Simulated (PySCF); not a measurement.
Gas-phase reaction: SiCl3OH + 2 SiH2Cl2 ⇌ 3 SiCl + 4 HCl + OH

Energies from PySCF, thermal terms from the rigid-rotor harmonic-oscillator model, ideal gas at 1 bar. † marks an energy on the PBE0/def2-TZVP geometry and frequencies; other levels use their own. CCSD(T) freezes the core. Open shells (unrestricted): SiCl (multiplicity 2, electronic degeneracy 4), OH (multiplicity 2, electronic degeneracy 4); the rest are closed-shell singlets. Spin-orbit splitting is ignored; it lowers the true energy and changes the entropy of SiCl, OH. SiCl3OH: computed as isolated molecules; such fragments, hydroxides, amides, oligomers or adducts are transient or little studied in the gas. CCSD(T) isn't extrapolated to the basis-set limit; its ΔH°(298 K) is 1447.3 kJ in def2-SVP and 1530.1 kJ in def2-TZVPP. The harmonic model lacks anharmonicity and excited electronic states, which grow with temperature; levels with a mode under 35 cm⁻¹ are left out. Internal rotation in SiCl3OH is treated as a harmonic vibration of one conformer, which makes the entropy rough.

```
level                ΔE electronic, kJ  ΔH°(298 K), kJ  ΔS°(298 K), J/K  ΔG°(1000 K), kJ
-------------------  -----------------  --------------  ---------------  ---------------
BLYP/def2-TZVP†                   1440            1408              721              690
CCSD(T)/def2-SVP†                 1479            1447              721              729
CCSD(T)/def2-TZVPP†               1562            1530              721              812
M06-2X/def2-TZVP†                 1623            1591              721              873
PBE/def2-TZVP†                    1541            1509              721              791
PBE0/def2-QZVP†                   1566            1535              721              817
PBE0/def2-TZVP                    1580            1548              721              830
```
ΔH° is lowest at BLYP/def2-TZVP† and highest at M06-2X/def2-TZVP†. No reference value is set beside these.
